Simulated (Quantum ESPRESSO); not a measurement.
# GaN/SiC(110) interfaces: a series in the in-plane cubic lattice constant, part 2 of 10

Aim: how the results for GaN/SiC(110) interfaces change with the in-plane cubic lattice constant.

Quantum ESPRESSO 7.5; plane-wave DFT, LDA, GBRV ultrasoft pseudopotentials.

So far. Step 2 (Variable-cell relaxation, 4.261 Å):  The last row is no step: it is a fresh SCF in the final cell with a new plane-wave basis, +0 meV from the row before.

### Step 3. Ground state, 4.261 Å

A bulk run at that cell gives the reference energy and levels.

m0.first.bulk.in reads:

```
&control
  prefix = 'm0.first.bulk'
  outdir = './out'
  pseudo_dir = './pseudo'
  calculation = 'scf'
  tprnfor = .true.
/
&system
  ibrav = 0
  nat = 4
  ntyp = 2
  ecutwfc = 40
  ecutrho = 200
  occupations = 'smearing'
  smearing = 'fd'
  degauss = 0.002
  nbnd = 28
/
&electrons
  conv_thr = 1e-09
  mixing_beta = 0.4
  electron_maxstep = 120
/
ATOMIC_SPECIES
  Ga  69.7230  ga_lda_v1.4.uspp.F.UPF
  N   14.0070  n_lda_v1.2.uspp.F.UPF
CELL_PARAMETERS angstrom
  4.26100000000000 0.00000000000000 0.00000000000000
  0.00000000000000 3.01298199500000 0.00000000000000
  0.00000000000000 0.00000000000000 3.25080120400000
ATOMIC_POSITIONS crystal
  Ga  -0.007481048000 0.000000000000 0.000000000000
  N   0.257481431100 0.500000000000 0.000000000000
  Ga  0.492518164800 0.500000000000 0.500000000000
  N   0.757481452100 0.000000000000 0.500000000000
K_POINTS automatic
  6 8 8 0 0 0
```

On the command line:

```bash
$ OMP_NUM_THREADS=1 mpirun -n 4 pw.x -nk 4 -in m0.first.bulk.in > m0.first.bulk.out
```

The log of the run:

```text
[banner, memory and clock lines left out]
Program PWSCF v.7.5 starts
[citation notice left out]

[...]
Message from routine setup:
[...]
bravais-lattice index     =            0
     lattice parameter (alat)  =       8.0521  a.u.
     unit-cell volume          =     281.6405 (a.u.)^3
     number of atoms/cell      =            4
     number of atomic types    =            2
     number of electrons       =        48.00
     number of Kohn-Sham states=           28
     kinetic-energy cutoff     =      40.0000  Ry
     charge density cutoff     =     200.0000  Ry
     scf convergence threshold =      1.0E-09
     mixing beta               =       0.4000
     number of iterations used =            8  plain     mixing
     Exchange-correlation= SLA  PZ   NOGX NOGC
                           (   1   1   0   0   0   0   0)

[...]
PseudoPot. # 1 for Ga read from file:
     ./pseudo/ga_lda_v1.4.uspp.F.UPF
     Pseudo is Ultrasoft + core correction, Zval = 19.0
     Generated by new atomic code, or converted to UPF format
     Using radial grid of  871 points,  6 beta functions with:
                l(1) =   0
                l(2) =   0
                l(3) =   1
                l(4) =   1
                l(5) =   2
                l(6) =   2
     Q(r) pseudized with  8 coefficients,  rinner =    1.250   1.250   1.250
                                                       1.250   1.250

     PseudoPot. # 2 for N  read from file:
     ./pseudo/n_lda_v1.2.uspp.F.UPF
     Pseudo is Ultrasoft + core correction, Zval =  5.0
     Generated by new atomic code, or converted to UPF format
     Using radial grid of  729 points,  4 beta functions with:
                l(1) =   0
                l(2) =   0
                l(3) =   1
                l(4) =   1
     Q(r) pseudized with  8 coefficients,  rinner =    0.900   0.900   0.900

     atomic species   valence    mass     pseudopotential
     Ga               19.00    69.72300     Ga( 1.00)
     N                 5.00    14.00700     N ( 1.00)

      4 Sym. Ops. (no inversion) found

[...]
number of k points=   100  Fermi-Dirac smearing, width (Ry)=  0.0020

     Number of k-points >= 100: set verbosity='high' to print them.

     Dense  grid:    13451 G-vectors     FFT dimensions: (  40,  25,  27)

     Smooth grid:     9647 G-vectors     FFT dimensions: (  36,  24,  25)

     Check: negative core charge=   -0.000002

     Initial potential from superposition of free atoms

     starting charge      46.0000, renormalised to      48.0000
     Starting wfcs are   32 randomized atomic wfcs

     per-process dynamical memory:    29.8 Mb

     Self-consistent Calculation

     iteration #  1     ecut=    40.00 Ry     beta= 0.40
     Davidson diagonalization with overlap
     ethr =  1.00E-02,  avg # of iterations =  2.5

     total energy              =    -866.86046543 Ry
     estimated scf accuracy    <      10.26526011 Ry

     iteration #  2     ecut=    40.00 Ry     beta= 0.40
[...]
total energy              =    -870.34302254 Ry
     estimated scf accuracy    <       0.78589970 Ry

     iteration #  3     ecut=    40.00 Ry     beta= 0.40
[...]
total energy              =    -870.40039078 Ry
     estimated scf accuracy    <       0.06629136 Ry

     iteration #  4     ecut=    40.00 Ry     beta= 0.40
[...]
total energy              =    -870.40754084 Ry
     estimated scf accuracy    <       0.00602508 Ry

     iteration #  5     ecut=    40.00 Ry     beta= 0.40
[...]
total energy              =    -870.40749128 Ry
     estimated scf accuracy    <       0.00275151 Ry

     iteration #  6     ecut=    40.00 Ry     beta= 0.40
[...]
total energy              =    -870.40832491 Ry
     estimated scf accuracy    <       0.00006989 Ry

     iteration #  7     ecut=    40.00 Ry     beta= 0.40
[...]
total energy              =    -870.40834899 Ry
     estimated scf accuracy    <       0.00000829 Ry

     iteration #  8     ecut=    40.00 Ry     beta= 0.40
[...]
total energy              =    -870.40835137 Ry
     estimated scf accuracy    <       0.00000068 Ry

     iteration #  9     ecut=    40.00 Ry     beta= 0.40
[...]
total energy              =    -870.40835154 Ry
     estimated scf accuracy    <       0.00000003 Ry

     iteration # 10     ecut=    40.00 Ry     beta= 0.40
[...]
total energy              =    -870.40835155 Ry
     estimated scf accuracy    <          2.3E-09 Ry

     iteration # 11     ecut=    40.00 Ry     beta= 0.40
[...]
End of self-consistent calculation

     Number of k-points >= 100: set verbosity='high' to print the bands.

     the Fermi energy is    12.8765 ev

!    total energy              =    -870.40835155 Ry
     estimated scf accuracy    <          6.7E-11 Ry
     smearing contrib. (-TS)   =      -0.00000000 Ry
     internal energy E=F+TS    =    -870.40835155 Ry

     The total energy is F=E-TS. E is the sum of the following terms:
     one-electron contribution =    -651.01810626 Ry
     hartree contribution      =     352.87856354 Ry
     xc contribution           =    -106.68202896 Ry
     ewald contribution        =    -465.58677986 Ry

     convergence has been achieved in  11 iterations

     Forces acting on atoms (cartesian axes, Ry/au):

     atom    1 type  1   force =    -0.00005366    0.00000000    0.00000000
     atom    2 type  2   force =     0.00004237    0.00000000    0.00000000
     atom    3 type  1   force =    -0.00003139    0.00000000    0.00000000
     atom    4 type  2   force =     0.00004269    0.00000000    0.00000000

     Total force =     0.000087     Total SCF correction =     0.000069
     SCF correction compared to forces is large: reduce conv_thr to get better values

[...]
```

Run time: 17 s. Hardware: 4 MPI ranks of Intel Xeon at 2.70GHz, shared host; peak memory 0.32 GiB.

Read from the output:

- free energy: -11842.5089 eV
- Fermi energy: 12.88 eV
- valence top, on the run's zero: 12.30 eV
- conduction bottom, on the run's zero: 14.27 eV
- gap by band count: 1.973 eV

### Step 4. Potential by pp.x, 4.261 Å

plot_num = 11 writes the bare and Hartree potential, from which vacuum levels or, in a crystal, the mean potential are read.

m0.first.bulk.pot.in reads:

```
&inputpp
  prefix = 'm0.first.bulk'
  outdir = './out'
  filplot = 'm0.first.bulk.pot.dat'
  plot_num = 11
/
```

On the command line:

```bash
$ OMP_NUM_THREADS=1 mpirun -n 4 pp.x -in m0.first.bulk.pot.in > m0.first.bulk.pot.out
```

The log of the run:

```text
[banner, memory and clock lines left out]
Program POST-PROC v.7.5 starts

          URL

     ./out/m0.first.bulk.save/

     IMPORTANT: XC functional enforced from input :
     Exchange-correlation= PZ
                           (   1   1   0   0   0   0   0)
     Any further DFT definition will be discarded
     Please, verify this is what you really want

     Check: negative core charge=   -0.000002

     Calling punch_plot, plot_num =  11
     Writing data to file  m0.first.bulk.pot.dat
     Message from routine chdens:
     namelist plot not found or invalid, exiting
```

The job ended after 1.4 s (4 MPI ranks; peak memory 0.09 GiB; 3.9 s of CPU time).

Electrostatic potential energy of an electron; zero at the highest filled level of the SCF mesh. The potential energy, planar mean by z:

| z (Å) | potential energy, planar mean (eV) |
| --- | --- |
| 0.00 | -12.9 |
| 0.12 | -12.2 |
| 0.24 | -10.3 |
| 0.36 | -7.77 |
| 0.48 | -5.23 |
| 0.60 | -3.22 |
| 0.72 | -1.99 |
| 0.84 | -1.72 |
| 0.96 | -2.50 |
| 1.08 | -4.14 |
| 1.20 | -6.46 |
| 1.32 | -9.08 |
| 1.44 | -11.4 |
| 1.57 | -12.7 |
| 1.69 | -12.7 |
| 1.81 | -11.4 |
| 1.93 | -9.08 |
| 2.05 | -6.46 |
| 2.17 | -4.14 |
| 2.29 | -2.50 |
| 2.41 | -1.72 |
| 2.53 | -1.99 |
| 2.65 | -3.22 |
| 2.77 | -5.23 |
| 2.89 | -7.77 |
| 3.01 | -10.3 |
| 3.13 | -12.2 |

(Part 2 of 10 ends here.)

[Logs are printed without paths, hosts, clocks, repeated set-up lines and the standing remarks that a program may print on its own settings, such as how far it seeks lower states.]

[Hosts, paths, dates, database ids (printed as entryN), source tags and the programs' standing remarks are cut or masked in the printed files.]

[Maps of the electrostatic potential energy from the unnamed code leave out the sawtooth potential of an applied field or a dipole correction, so their vacuum need not be flat; planar profiles and work functions include it.]
